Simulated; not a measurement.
# Transmission past a defect: armchair graphene nanoribbon (N = 4, H edges), Co placed on top of one C, part 2 of 5

What does the defect do to the conductance?

DFT PBE, plane waves, PAW; relaxation of a wire's period (the session's first sound run).

So far. Step 2 (Relaxing the period): The cell's length comes to 4.324 Å with spin left out.

**3. The wire at its relaxed period**

This step: DFT PBE, plane waves, PAW; channels and complex bands of a perfect wire.

At the relaxed period the Bloch states of the perfect wire are found at each energy: those that move forward count the open channels, and those that decay describe how a disturbance dies away inside the wire itself. An energy step of 0.05 eV is too coarse for the program's thermal average, and saves time.

File input.yaml:

```yaml
crystal:
  lattice:
    - [12.543, 0.0, 0.0]
    - [0.0, 7.0, 0.0]
    - [0.0, 0.0, 4.3239214408]
  atoms:
    - { symbol: C, position: [0.354757898, 0.5, 0.008257472] }
    - { symbol: C, position: [0.548978842, 0.5, 0.999325095] }
    - { symbol: C, position: [0.354757898, 0.5, 0.325075861] }
    - { symbol: C, position: [0.548978842, 0.5, 0.334008238] }
    - { symbol: H, position: [0.721727157, 0.5, 0.389700584] }
    - { symbol: H, position: [0.27823797, 0.5, 0.44363275] }
    - { symbol: C, position: [0.450986285, 0.5, 0.499325095] }
    - { symbol: C, position: [0.645207229, 0.5, 0.508257472] }
    - { symbol: C, position: [0.450986285, 0.5, 0.834008238] }
    - { symbol: C, position: [0.645207229, 0.5, 0.825075861] }
    - { symbol: H, position: [0.27823797, 0.5, 0.889700584] }
    - { symbol: H, position: [0.721727157, 0.5, 0.94363275] }
kpoints:
  mp_grid: { grid: [1, 1, 19] }
scf:
  occupations: { method: fermi_dirac, width: 0.05 }
hamiltonian:
  xc: pbe
output:
  transmission:
    e_range: [-1.5, 1.5]
    de: 0.05
    kmesh: [1, 1]
    reduced_basis: true
    leads: [[0, 0]]
basis:
  ecutwfc: "340 eV"
```

The run is started by

```sh
dft run input.yaml --threads 8 --pin off --max-ram 16384MiB --backend cpu --events-out ev --progress --plain --runs-dir out
```

Numbers of over 12 decimals in the logs are rounded to 6 here.

Log:

```text
Warning: basis.ecutwfc = 340 eV is below the records' recommended 420 eV, and the density's cutoff is lower with it unless basis.ecutrho_ratio is high enough to keep the records' density cutoff: compare with a run at a higher cutoff
[...]
Crystal: 12 atoms, lattice volume = 379.645 Å³
Basis set: ecut = 340 eV, 5417 PW (Γ)
Bands: 30, of which v1, the nominal top of the filled ones, is band 18 counted from 1 (17 counted from 0)
Symmetry: 8 space group operations
[...]
k-points: 10 of 19
[...]
SCF iter   1: F=—  HF=-2070.469370 eV  |F-HF|=—  |Δ(HF+E_count)|=         —  Δρ=2.83e-3  dr2=4.79e-2  ethr=1.77e-3  ⟨swp⟩=6.4  Hψ=1631  notcnv=0  defer=16
[...]
SCF iter   6: F=-2070.464839 eV  HF=-2070.464839 eV  |F-HF|=1.64e-8  |Δ(HF+E_count)|=   1.94e-6  Δρ=3.74e-6  dr2=3.16e-8  ethr=2.78e-10  ⟨swp⟩=13.5  Hψ=1790  notcnv=0
SCF 1 converged in 6 iterations: F = -2070.464839 eV  dr2 = 3.16e-8
[...]
transmission: 5 of 30 steps passed
transmission: 10 of 30 steps passed
[...]
transmission: 30 of 30 steps passed
SCF converged after 6 iterations
Free energy (F): -2070.464839 eV
[...]
Internal energy: -2070.464839 eV  (E = F + TS)
E sigma→0 (E₀):  -2070.464839 eV
Fermi energy:    -1.614360 eV
[...]
--- Band table (eV; the first three rows and the last of 10) ---
  k-point 0: bands = [... 14 lower, -5.7490, -5.0872, -3.0160, -2.8574, -0.3943, -0.2800, 1.1237, 1.7328, ... 8 higher]
  k-point 1: bands = [... 14 lower, -5.7583, -5.1234, -3.1399, -2.8863, -0.2695, -0.2586, 1.1445, 1.7549, ... 8 higher]
  k-point 2: bands = [... 14 lower, -5.7964, -5.2282, -3.4511, -2.9710, -0.2353, 0.0881, 1.2070, 1.8203, ... 8 higher]
  k-point 9: bands = [... 14 lower, -6.7426, -6.4083, -4.7454, -4.5047, 0.9105, 1.1977, 2.8373, 3.1873, ... 8 higher]
--- Transmission ---
  basis      : 625 plane waves across, 5 finite elements along
  points     : 1, standing for a mesh of 1 x 1
  energies   : 61 from -1.500000 to 1.500000 eV about the Fermi level, 0.050000 eV apart; the leads are filled to 0.000000 eV, and channels, transmission and decay are at 0.000000 eV
  crystal 0  : C8H4, at the sites [0, 0], period 4.3239 Å: whole cells are its period
    offset         : up to 0.0000 Å between an atom of the period and one for which it stands
    channels       : 0.000000e0 a spin
    conductance    : none, the energies end too early or step too widely for 300 K: set another output.transmission.e_range or a lower de, or, where they end at an eighth of basis.ecutwfc, a higher one
    slowest decay  : 0.1662 /Å at (0.0000, 0.0000)
```

Wall time 16 s (8 threads of Arm Neoverse V1, shared host); peak memory 1.2 GiB; 91 s of CPU time.

Numbers from this step:

- channels at the energy nearest the Fermi level, one spin: 0
- slowest decay in the lead at the energy nearest the Fermi level: 0.1662 Å⁻¹
- band gap: 2.463 eV

Table of open channels of the lead, one spin by energy, zero at the Fermi level:

energy (eV), open channels of the lead, one spin and a bar:
```
    -1.50       2.00 ##############################
    -1.40       1.00 ###############
    -1.35       1.00 ###############
    -1.25       0.00 
    -1.20       0.00 
    -1.10       0.00 
    -1.00       0.00 
    -0.95       0.00 
    -0.85       0.00 
    -0.75       0.00 
    -0.70       0.00 
    -0.60       0.00 
    -0.55       0.00 
    -0.45       0.00 
    -0.35       0.00 
    -0.30       0.00 
    -0.20       0.00 
    -0.10       0.00 
    -0.05       0.00 
     0.00       0.00 
     0.05       0.00 
     0.10       0.00 
     0.20       0.00 
     0.30       0.00 
     0.35       0.00 
     0.45       0.00 
     0.55       0.00 
     0.60       0.00 
     0.70       0.00 
     0.75       0.00 
     0.85       0.00 
     0.95       0.00 
     1.00       0.00 
     1.10       0.00 
     1.20       0.00 
     1.25       1.00 ###############
     1.35       2.00 ##############################
     1.40       2.00 ##############################
     1.50       2.00 ##############################
```

The slowest values at each energy, most degenerate partners merged, listed up to 1.5 1/Å. The Im kz of the slowest decaying states by energy, zero at the Fermi level:

| energy (eV) | decay 1 (Å⁻¹) | decay 2 (Å⁻¹) | decay 3 (Å⁻¹) | decay 4 (Å⁻¹) |
| --- | --- | --- | --- | --- |
| -1.50 | 0.460 | 0.480 | 0.554 | 0.878 |
| -1.35 | 0.0529 | 0.469 | 0.486 | 0.557 |
| -1.20 | 0.0936 | 0.102 | 0.478 | 0.492 |
| -1.05 | 0.118 | 0.200 | 0.486 | 0.497 |
| -0.90 | 0.135 | 0.263 | 0.493 | 0.501 |
| -0.75 | 0.147 | 0.313 | 0.499 | 0.505 |
| -0.60 | 0.156 | 0.358 | 0.505 | 0.509 |
| -0.45 | 0.162 | 0.402 | 0.510 | 0.512 |
| -0.30 | 0.166 | 0.457 | 0.514 | 0.514 |
| -0.15 | 0.167 | 0.512 | 0.517 | 0.517 |
| 0.00 | 0.166 | 0.504 | 0.518 | 0.520 |
| 0.15 | 0.163 | 0.494 | 0.520 | 0.522 |
| 0.30 | 0.158 | 0.481 | 0.521 | 0.524 |
| 0.45 | 0.150 | 0.466 | 0.522 | 0.525 |
| 0.60 | 0.140 | 0.448 | 0.522 | 0.525 |
| 0.75 | 0.126 | 0.426 | 0.522 | 0.525 |
| 0.90 | 0.106 | 0.399 | 0.522 | 0.524 |
| 1.05 | 0.0787 | 0.364 | 0.521 | 0.523 |
| 1.20 | 0.0198 | 0.314 | 0.520 | 0.520 |
| 1.35 | 0.409 | 0.517 | 0.519 | 0.563 |
| 1.50 | 0.438 | 0.513 | 0.518 | 0.561 |

By hand: a barrier of this wire, of length L, would pass T ∝ exp(−2κL) at this energy; with κ = 0.166 Å⁻¹ one decade takes ln 10 / (2κ) = 6.93 Å.

At the computed energy nearest the Fermi level there are 0 channels a spin; the gap is 2.46 eV.

(Continued in part 3 of 5.)

[Logs are printed without paths, hosts, clocks, repeated set-up lines and the standing remarks that a program may print on its own settings, such as how far it seeks lower states.]

[Hosts, paths, dates, database ids (printed as entryN), source tags and the programs' standing remarks are cut or masked in the printed files.]
